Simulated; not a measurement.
## Bethe-Salpeter calculation for TiO2 (C2/m)

Wanted: the optical gap of TiO2 (C2/m), as against its quasiparticle gap.

Program: an electronic-structure code. Level of theory: G0W0 and the Bethe-Salpeter equation on LDA, plane waves, PAW. Results are calculated unless marked as measured.

**1. The structure**

Symmetry: C2/m, No. 12, monoclinic system. The conventional cell has a = 12.307 Å, b = 3.767 Å, c = 6.616 Å, α = 90.00°, β = 106.95°, γ = 90.00°. Nearest to Ti lie 5 O at 1.78 to 2.03 Å. Nearest to Ti lie 6 O at 1.86 to 2.16 Å. Nearest to O lie 3 Ti at 1.86 to 2.16 Å. Nearest to O lie 3 Ti at 1.94 to 2.03 Å. Nearest to O lie 2 Ti at 1.78 to 1.87 Å. Nearest to O lie 3 Ti at 1.96 to 2.16 Å. Farther neighbours and most contacts between anions are not listed.

The cell and positions are those that the Materials Project relaxed with its own functionals (PBE, PBE+U or r2SCAN), kept fixed. This is not the form that TiO2 usually takes at ambient conditions.

**2. G0W0 for the gap opening**

Now the one-shot GW correction: screening in the RPA, then the self-energy of the levels asked for. This step takes PAW set soft_1 files.

This step: G0W0 on LDA, plane waves, PAW; PAW set soft_1.

input.yaml reads:

```yaml
crystal:
  lattice:
    - [6.1535771931, -1.8834685, 0.0]
    - [6.1535771931, 1.8834685, 0.0]
    - [-1.9283261078, 0.0, 6.3289668713]
  atoms:
    - { symbol: Ti, position: [0.804714, 0.804714, 0.716238] }
    - { symbol: Ti, position: [0.099929, 0.099929, 0.710398] }
    - { symbol: Ti, position: [0.195286, 0.195286, 0.283762] }
    - { symbol: Ti, position: [0.900071, 0.900071, 0.289602] }
    - { symbol: O, position: [0.0583525, 0.0583525, 0.369979] }
    - { symbol: O, position: [0.638069, 0.638069, 0.706603] }
    - { symbol: O, position: [0.1328115, 0.1328115, 0.004709] }
    - { symbol: O, position: [0.9416475, 0.9416475, 0.630021] }
    - { symbol: O, position: [0.7365115, 0.7365115, 0.3475] }
    - { symbol: O, position: [0.8671885, 0.8671885, 0.995291] }
    - { symbol: O, position: [0.2634885, 0.2634885, 0.6525] }
    - { symbol: O, position: [0.361931, 0.361931, 0.293397] }
kpoints:
  mp_grid: { grid: [4, 4, 2] }
hamiltonian:
  xc: lda
  pseudopotentials: { kind: paw, paw: { folder: soft_1 }, xc_functional: pbe }
scf:
  occupations: { method: fixed }
gw:
  n_empty_bands: 804
  ecut_chi: 180.0
  qp_bands: [v4, c4]
  qp_kpoints: band_edges
  screening: { model: contour_deformation }
```

Run with:

```
> dft run input.yaml --threads 3 --pin off --max-ram 92160MiB --backend cuda --events-out ev --progress --plain --runs-dir out --devices 1 --max-vram 13GiB
```

Numbers of over 12 decimals in the logs are rounded to 6 here.

The log of the run:

```text
GPUs: using 1 of 1 available (devices: 1).
Engine: dft, x86_64-unknown-linux-gnu
Pseudopotentials: kind: paw
Pseudopotential: Ti, paw, valence charge 12, recommended cutoff 420 eV (normal), soft_1/Ti.paw
Pseudopotential: O, paw, valence charge 6, recommended cutoff 420 eV (normal), soft_1/O.paw
Functional definition: SPW92
  exchange = slater_x
  correlation = pw_c
device memory: the entry about to start is reckoned to put 4.1 GiB on a device that reports 39.9 GiB free (of which the cap on the GPU budget leaves the run 13.0 GiB)
GPU FFT provider: cuFFT
GPU libraries: cuBLAS 13.8.2, cuFFT 12.4.0, cuSOLVER 12.3.4
Crystal: 12 atoms, lattice volume = 146.706 Å³
Basis set: ecut = 420 eV, 2869 PW (Γ)
Bands: 60, of which v1, the nominal top of the filled ones, is band 48 counted from 1 (47 counted from 0)
Symmetry: 4 space group operations
Space group: C2/m (ITA 12), of the structure as read, at distance tolerance 5.3e-5 Å
k-points: 14 of 32
Non-local potential: Ti, projectors of the file, l = 0: 3, l = 1: 2, l = 2: 3, l = 3: 1
Non-local potential: O, projectors of the file, l = 0: 2, l = 1: 2, l = 2: 1
PAW form: soft (Blöchl's): semilocal exchange-correlation on the pseudo side does not see the compensation charge
PAW frozen core: Ti, regenerated for the run's functional, and the local potential with it (the file was generated under x = pbe(κ = 0.804, μ = 0.219515), c = pbe(β = 0.066725))
PAW frozen core: O, regenerated for the run's functional, and the local potential with it (the file was generated under x = pbe(κ = 0.804, μ = 0.219515), c = pbe(β = 0.066725))
PAW one-centre angular grid: Ti, 590 points (default); XC on 64 Gauss nodes
[...]
k-point 1: bands = [... 44 lower, 5.0058, 5.0411, 5.1131, 5.2716, 8.4865, 8.7498, 8.9130, 9.0381, ... 8 higher]
  k-point 2: bands = [... 44 lower, 5.1143, 5.1883, 5.5056, 5.5826, 8.7650, 8.8139, 8.9725, 9.0683, ... 8 higher]
  k-point 13: bands = [... 44 lower, 4.8602, 5.2934, 5.4852, 5.5096, 8.6306, 8.7454, 8.8792, 9.0433, ... 8 higher]
--- G₀W₀: contour deformation, 7 samples at zero and on the imaginary axis and 1 off it, 32 q-points, 804 empty bands' worth ---
  eigenvalues of the whole cell's RPA ε∞ on this k-mesh (on a slab, of 1 + 4πα/V) = 5.8700, 6.1075, 6.2371; static W/v taken at q = 0 is 0.163361
  gw.qp_kpoints: band_edges: 14 of 14 stored k-points solved, in 1 pass; an edge of the gap read off the rows below is read off those points alone
    ik  band        ε_KS         Σx   Σc(E_QP)       V_xc       Z   E_QP_lin       E_QP  E_QP is
     0    45      4.9480   -25.3036     4.3834   -20.6153  0.7015     4.6408     4.6430  root
     0    46      4.9508   -25.1613     4.2210   -20.6140  0.7048     4.6223     4.6246  root
     0    47      5.3526   -25.7201     4.3523   -21.0502  0.7095     5.0329     5.0350  root
     0    48      5.5265   -25.1870     4.4357   -20.4297  0.7002     5.2028     5.2051  root
     0    49      8.3706   -13.2929    -7.1027   -21.8129  0.7159     9.8343     9.7878  root
     0    50      8.7215   -13.6882    -7.1795   -22.2781  0.7093    10.1820    10.1320  root
     0    51      8.9700   -14.0532    -6.7789   -22.2180  0.7118    10.4026    10.3559  root
     0    52      8.9740   -14.1756    -7.1433   -22.7479  0.7085    10.4546    10.4030  root
[...]
13    49      8.6306   -13.5954    -6.9280   -21.8942  0.7132    10.0460    10.0014  root
    13    50      8.7454   -13.6158    -7.3780   -22.4204  0.7070    10.2243    10.1721  root
    13    51      8.8792   -13.3503    -7.4030   -22.1617  0.7062    10.3395    10.2876  root
    13    52      9.0433   -13.6137    -7.2339   -22.2536  0.7062    10.5015    10.4494  root
[key lines of the parts left out:]
SCF converged after 13 iterations
Free energy (F): -14260.539991 eV
Fermi energy:    5.701943 eV
```

Elapsed: 93 s, on 1 × NVIDIA H100 80GB HBM3 (shared by 6 runs) with 3 threads of AMD EPYC 7R13 (Zen 3), shared host; peak memory 3.1 GiB.

This step gave:

```yaml
bands_summed: 852
rpa_eps_infinity_on_this_mesh_eigenvalues: 5.870, 6.107, 6.237
plane_waves_in_the_screening_matrix: 797
q_points_in_the_mesh: 32
g0w0_gap_on_the_mesh: 4.381 eV
k_of_the_valence_top: 0.25, -0.25, -0.5
k_of_the_conduction_bottom: 0, 0, 0
starting_gap_on_the_mesh: 2.669 eV
z_at_the_valence_top: 0.7030
z_at_the_conduction_bottom: 0.7159
least_direct_g0w0_gap_on_the_computed_points: 4.583 eV
```

The gap on the mesh goes from 2.67 eV to 4.38 eV, a correction of +1.71 eV. Between the two edge states, bare exchange in place of the xc potential would open the gap by 13.05 eV, and correlation takes back 11.34 eV.

The least gap on the mesh changes by +1.712 eV and the levels at the start's least direct gap part by 1.739 eV; the latter is taken as a rigid shift (scissors) of the empty bands in the next step.

**3. The Bethe-Salpeter equation**

Light makes an electron and a hole together. The Bethe-Salpeter equation adds their screened attraction and their exchange, in a window of bands around the gap. The screening is rebuilt for this mesh, statically, with 238 empty bands and 150 eV, which need not match the G0W0 run that gave the shift.

This step: Bethe-Salpeter equation with static RPA screening on LDA, plane waves, PAW; PAW set soft_1.

input.yaml: that of step 2 with these lines changed.

```diff
@@ -19,3 +19,3 @@
 kpoints:
-  mp_grid: { grid: [4, 4, 2] }
+  mp_grid: { grid: [6, 6, 4] }
 hamiltonian:
@@ -26,6 +26,14 @@
 gw:
-  n_empty_bands: 804
-  ecut_chi: 180.0
-  qp_bands: [v4, c4]
-  qp_kpoints: band_edges
-  screening: { model: contour_deformation }
+  n_empty_bands: 238
+  ecut_chi: 150
+  qp_bands: [v1, c1]
+  qp_kpoints: []
+  bse:
+    transition_bands: [v7, c8]
+    qp_source: scissors
+    spin: both
+    broadening: 0.15
+    e_max: 11
+    de: 0.1
+    n_excitons: 12
+    scissors: 1.739
```

The log of the run:

```text
GPUs: using 1 of 1 available (devices: 1).
[...]
GPU FFT provider: cuFFT
GPU libraries: cuBLAS 13.8.2, cuFFT 12.4.0, cuSOLVER 12.3.4
Crystal: 12 atoms, lattice volume = 146.706 Å³
Basis set: ecut = 420 eV, 2869 PW (Γ)
Bands: 60, of which v1, the nominal top of the filled ones, is band 48 counted from 1 (47 counted from 0)
[... 1 set-up line left out ...]
[...]
k-points: 47 of 144
[...]
GPU buffer pool allocated for 91125 grid points (all kernels)
[...]
SCF iter   1: F=—  HF=-14261.517943 eV  |F-HF|=—  |Δ(HF+E_count)|=         —  Δρ=4.91e-2  dr2=4.29e0  ethr=3.10e-3  ⟨swp⟩=3.0  Hψ=8467  notcnv=0  defer=271
[...]
SCF iter  13: F=-14260.550411 eV  HF=-14260.550411 eV  |F-HF|=6.85e-8  |Δ(HF+E_count)|=   9.30e-9  Δρ=8.44e-6  dr2=9.47e-8  ethr=1.04e-10  ⟨swp⟩=11.0  Hψ=9588  notcnv=0
SCF 1 converged in 13 iterations: F = -14260.550411 eV  dr2 = 9.47e-8
[...]
NSCF: frozen V_eff on 47 k-points
[...]
G₀W₀ screening: q 1/47
[... further progress lines ...]
BSE kernel: spin channel 1/2
BSE solve: spin channel 1/2
BSE kernel: spin channel 2/2
BSE solve: spin channel 2/2
[...]
SCF converged after 13 iterations
Free energy (F): -14260.550411 eV
[...]
Internal energy: -14260.550411 eV  (E = F + TS)
E sigma→0 (E₀):  -14260.550411 eV
Fermi energy:    5.700012 eV
[...]
--- Band table (eV; the first three rows and the last of 47) ---
  k-point 0: bands = [... 44 lower, 4.9479, 4.9503, 5.3521, 5.5264, 8.3713, 8.7221, 8.9709, 8.9750, ... 8 higher]
  k-point 1: bands = [... 44 lower, 4.9930, 5.0178, 5.2872, 5.3733, 8.4188, 8.7679, 8.9259, 8.9781, ... 8 higher]
  k-point 2: bands = [... 44 lower, 5.0047, 5.0405, 5.1132, 5.2710, 8.4874, 8.7508, 8.9132, 9.0392, ... 8 higher]
  k-point 46: bands = [... 44 lower, 4.8584, 5.2933, 5.4852, 5.5089, 8.6312, 8.7465, 8.8798, 9.0444, ... 8 higher]
--- G₀W₀: static screening alone, 144 q-points, 238 empty bands' worth ---
[...]
no quasiparticle row is asked (gw.qp_kpoints: []): no self-energy is formed
--- BSE, the full Hamiltonian: transition bands 42..56 (1-based), QP source scissors Δ = 1.7390 eV, η = 0.1500 eV ---
  direct gap over the transition bands E_g = 4.5840 eV
  independent-particle ε₂ (isotropic): the first peak in photon energy that reaches 0.5 of the largest value on the photon grid stands at 5.7000 eV
  singlet: D = 8064 transitions (at most N_k N_v N_c = 144·7·8), matrices of 260.14 MB by symmetry, their asymmetry as assembled 5.79e-18
    solver: dense (8064 poles)
    ε₂ (isotropic): the first peak in photon energy that reaches 0.5 of the largest value on the photon grid stands at 4.6000 eV
    lowest excitons Ω (binding E_g − Ω): Ω1 = 4.0532 eV (0.5307 eV) Ω2 = 4.0617 eV (0.5223 eV) Ω3 = 4.1019 eV (0.4821 eV)
  triplet (exchange-off; dark — its exciton energies are the physical product): D = 8064 transitions (at most N_k N_v N_c = 144·7·8), matrices of 260.14 MB by symmetry, their asymmetry as assembled 5.79e-18
    solver: dense (8064 poles)
[...]
```

Run time: 3.9 min. Hardware: 1 × NVIDIA H100 80GB HBM3 (shared by 6 runs) with 3 threads; peak memory 4.1 GiB; 9.6 min of CPU time.

This step gave:

* RPA ε∞ on this mesh (eigenvalues): 5.833, 6.092, 6.142
* lowest singlet exciton: 4.053 eV
* binding of the lowest state below the direct gap: 0.5307 eV
* first strong exciton (over a fiftieth of the strongest listed): 4.053 eV
* direct gap of the transition levels: 4.584 eV
* transitions in the window: 8064
* lowest triplet exciton: 4.027 eV
* triplet binding: 0.5573 eV

The lowest singlet stands at 4.053 eV, 0.531 eV under the least direct gap on its mesh.

Singlet. Exciton lines, with heights relative to the strongest:

```csv
position (eV),label,"weight, relative"
4.053,binding 0.531 eV,100
4.062,binding 0.522 eV,0.0
4.102,binding 0.482 eV,33
4.153,binding 0.431 eV,0.0
4.161,binding 0.423 eV,39
4.197,binding 0.387 eV,0.0
4.283,binding 0.301 eV,0.0
4.317,binding 0.266 eV,0.0
4.329,binding 0.255 eV,0.1
4.355,binding 0.229 eV,0.0
4.367,binding 0.217 eV,30
4.377,binding 0.207 eV,27
```

Labels count from the least direct gap. A state built on deeper or higher bands can be bound though it lies near or above that gap.

Lorentzian half-width 0.15 eV; transition window only. Limits: finite bands, cutoff and mesh. ε₂ against photon energy; read off at these points:

```csv
photon energy (eV),BSE xx,BSE yy,BSE zz,"no interaction, no local fields xx","no interaction, no local fields yy","no interaction, no local fields zz"
0.00,0,0,0,0,0,0
0.50,0.00988,0.0122,0.00908,0.00647,0.00766,0.00826
1.00,0.0212,0.0262,0.0193,0.0136,0.0161,0.0174
1.50,0.0358,0.0447,0.0321,0.0223,0.0265,0.0283
2.00,0.0573,0.0727,0.0501,0.0338,0.0404,0.0427
2.50,0.0935,0.122,0.0785,0.0505,0.0611,0.0634
3.00,0.166,0.231,0.130,0.0776,0.0954,0.0963
3.50,0.360,0.593,0.249,0.128,0.162,0.155
4.00,1.50,4.65,0.705,0.244,0.335,0.285
4.40,6.56,8.06,3.12,0.522,0.912,0.564
4.50,8.60,7.89,5.05,0.682,1.36,0.708
4.60,9.06,6.76,6.64,0.946,2.02,0.926
4.70,8.59,6.47,7.12,1.42,2.68,1.29
5.00,6.13,5.79,6.57,3.90,5.72,4.15
5.50,3.12,4.05,4.76,7.72,7.16,10.3
5.70,2.34,3.46,4.17,7.92,6.69,11.0
6.00,1.52,2.40,4.05,6.10,5.60,9.80
6.50,0.790,1.24,2.79,2.15,3.25,3.43
7.00,0.501,0.358,1.14,0.925,1.59,1.09
7.50,0.134,0.133,0.534,0.275,0.341,0.329
8.00,0.0710,0.0793,0.157,0.123,0.152,0.167
8.50,0.0473,0.0540,0.0879,0.0762,0.0917,0.104
9.00,0.0343,0.0393,0.0583,0.0523,0.0621,0.0718
9.50,0.0260,0.0300,0.0419,0.0382,0.0449,0.0524
10.00,0.0204,0.0236,0.0317,0.0291,0.0340,0.0399
10.50,0.0164,0.0190,0.0248,0.0228,0.0266,0.0313
11.00,0.0135,0.0156,0.0199,0.0183,0.0213,0.0251
```

**4. Summary of results**

- direct gap of the transition levels: 4.584 eV
- lowest singlet exciton: 4.053 eV
- binding of the lowest state below the direct gap: 0.531 eV
- first strong exciton (over a fiftieth of the strongest listed): 4.053 eV
- lowest triplet exciton: 4.027 eV
- BSE settings: 6×6×4 mesh, bands v7 to c8, scissors 1.739 eV, screening to 150 eV, broadening 0.15 eV
- known limits: not at the basis limit; coarse k mesh

What this shows: The lowest singlet lies at 4.053 eV, 0.531 eV below the direct gap of 4.584 eV and is bright. The lowest triplet lies 27 meV below the lowest singlet; electron-hole exchange lifts the singlet. Averaged over the axes and within the window, the tallest peak of ε₂ lies at 5.7 eV without the electron-hole interaction and at 4.6 eV with it (not always the same feature), and its height goes from 8.5 to 7.5; the share of the area under ε₂ that lies below the direct gap goes from 4 % (broadening alone) to 26 %. One cell of this mesh carries a screened Coulomb term of about 0.25 eV (Madelung constant of a cube times e² over ε∞ and the supercell's size, a rough estimate for this lattice), and the binding is 2.2 times that, so the term does not set it; only a second mesh can show it settled. A rigid shift treats all transitions alike. In the G0W0 table the openings from the upper filled bands to the empty bands at the same k run from +1.62 to +1.81 eV (median +1.73), where the shift is +1.74 eV, so peaks stand off by such differences. Screening is static and electronic alone, with no phonons, and the spectrum holds only transitions inside the band window. The 4×4×2 mesh is coarse for this cell (its supercell is 13 Å along the shortest edge). The RPA ε∞ on it, from the LDA start, is 5.87, 6.11 and 6.24; such meshes misread the long-range screening, most where the gap is narrow.

[Paths, hosts, dates, memory and timing lines, banners, echoed tables and standing remarks are left out of the program output.]

[Logs are printed without paths, hosts, clocks, repeated set-up lines and the standing remarks that a program may print on its own settings, such as how far it seeks lower states.]

[Runs of the session that timed out or met a known fault of the program may be left out.]

[Cells called generated may have been cut or substituted from an entry of the Crystallography Open Database or the Materials Project.]

[Hosts, paths, dates, database ids (printed as entryN), source tags and the programs' standing remarks are cut or masked in the printed files.]
